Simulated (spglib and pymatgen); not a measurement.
```cif
data_H6Li2O6Pt
_chemical_formula_sum 'Li2 H6 Pt1 O6'
_space_group_name_H-M_alt 'P-3'
_space_group_IT_number 147
_space_group_name_Hall '-P 3'
_cell_length_a 5.50466
_cell_length_b 5.50466
_cell_length_c 4.82484
_cell_angle_alpha 90.000
_cell_angle_beta 90.000
_cell_angle_gamma 120.000
loop_
_atom_site_label
_atom_site_type_symbol
_atom_site_symmetry_multiplicity
_atom_site_Wyckoff_symbol
_atom_site_fract_x
_atom_site_fract_y
_atom_site_fract_z
_atom_site_occupancy
Li1 Li 2 d 0.66667 0.33333 0.05598 1
H1 H 6 g 0.12192 0.34617 0.38521 1
Pt1 Pt 1 a 0.00000 0.00000 0.00000 1
O1 O 6 g 0.31282 0.00075 0.22575 1
```

**Question.** Which lines does a powder of this crystal give with Cu Kα radiation (λ = 1.54184 Å)?

**Answer.** Simulated powder pattern, Cu Kα, λ = 1.54184 Å (kinematic, ideal powder, no thermal factors, no anomalous dispersion; the 30 strongest lines at most, above 1 %, up to 2θ = 90°):

```json
[
 {"2θ (°)": "18.39", "I/Imax (%)": "39", "hkl": "(0001)"},
 {"2θ (°)": "18.61", "I/Imax (%)": "100", "hkl": "(1 0 -1 0)"},
 {"2θ (°)": "26.28", "I/Imax (%)": "81", "hkl": "(1 0 -1 1)+(0 1 -1 1)"},
 {"2θ (°)": "32.53", "I/Imax (%)": "15", "hkl": "(1 1 -2 0)"},
 {"2θ (°)": "37.62", "I/Imax (%)": "42", "hkl": "(2 -1 -1 1)+(1 1 -2 1)"},
 {"2θ (°)": "37.74", "I/Imax (%)": "13", "hkl": "(2 0 -2 0)"},
 {"2θ (°)": "41.97", "I/Imax (%)": "22", "hkl": "(1 0 -1 2)+(0 1 -1 2)"},
 {"2θ (°)": "42.29", "I/Imax (%)": "24", "hkl": "(0 2 -2 1)+(2 0 -2 1)"},
 {"2θ (°)": "50.29", "I/Imax (%)": "23", "hkl": "(2 -1 -1 2)+(1 1 -2 2)"},
 {"2θ (°)": "50.66", "I/Imax (%)": "13", "hkl": "(1 2 -3 0)+(2 1 -3 0)"},
 {"2θ (°)": "54.09", "I/Imax (%)": "13", "hkl": "(0 2 -2 2)+(2 0 -2 2)"},
 {"2θ (°)": "54.35", "I/Imax (%)": "22", "hkl": "(3 -1 -2 1)+(3 -2 -1 1)"},
 {"2θ (°)": "58.04", "I/Imax (%)": "10", "hkl": "(3 0 -3 0)"},
 {"2θ (°)": "60.78", "I/Imax (%)": "8.2", "hkl": "(1 0 -1 3)+(0 1 -1 3)"},
 {"2θ (°)": "61.43", "I/Imax (%)": "10", "hkl": "(3 0 -3 1)+(0 3 -3 1)"},
 {"2θ (°)": "64.56", "I/Imax (%)": "14", "hkl": "(3 -1 -2 2)+(2 1 -3 2)"},
 {"2θ (°)": "67.45", "I/Imax (%)": "8.1", "hkl": "(1 1 -2 3)+(2 -1 -1 3)"},
 {"2θ (°)": "70.66", "I/Imax (%)": "5.6", "hkl": "(0 2 -2 3)+(2 0 -2 3)"},
 {"2θ (°)": "71.03", "I/Imax (%)": "2.8", "hkl": "(0 3 -3 2)+(3 0 -3 2)"},
 {"2θ (°)": "71.26", "I/Imax (%)": "6.0", "hkl": "(2 2 -4 1)+(4 -2 -2 1)"},
 {"2θ (°)": "71.33", "I/Imax (%)": "5.9", "hkl": "(1 3 -4 0)+(3 1 -4 0)"},
 {"2θ (°)": "74.40", "I/Imax (%)": "9.4", "hkl": "(1 3 -4 1)+(3 1 -4 1)"},
 {"2θ (°)": "79.96", "I/Imax (%)": "8.1", "hkl": "(2 1 -3 3)+(1 2 -3 3)"},
 {"2θ (°)": "80.32", "I/Imax (%)": "5.7", "hkl": "(2 2 -4 2)+(4 -2 -2 2)"},
 {"2θ (°)": "82.49", "I/Imax (%)": "3.9", "hkl": "(1 0 -1 4)+(0 1 -1 4)"},
 {"2θ (°)": "83.35", "I/Imax (%)": "6.3", "hkl": "(1 3 -4 2)+(4 -3 -1 2)"},
 {"2θ (°)": "83.56", "I/Imax (%)": "3.6", "hkl": "(4 0 -4 1)+(0 4 -4 1)"},
 {"2θ (°)": "86.00", "I/Imax (%)": "2.7", "hkl": "(3 0 -3 3)+(0 3 -3 3)"},
 {"2θ (°)": "88.50", "I/Imax (%)": "2.6", "hkl": "(1 1 -2 4)+(2 -1 -1 4)"},
 {"2θ (°)": "89.64", "I/Imax (%)": "2.6", "hkl": "(2 3 -5 0)+(3 2 -5 0)"}
]
```

Structure: Materials Project mp-1104879, relaxed with DFT. Analysis: spglib and pymatgen, 0.01 Å.
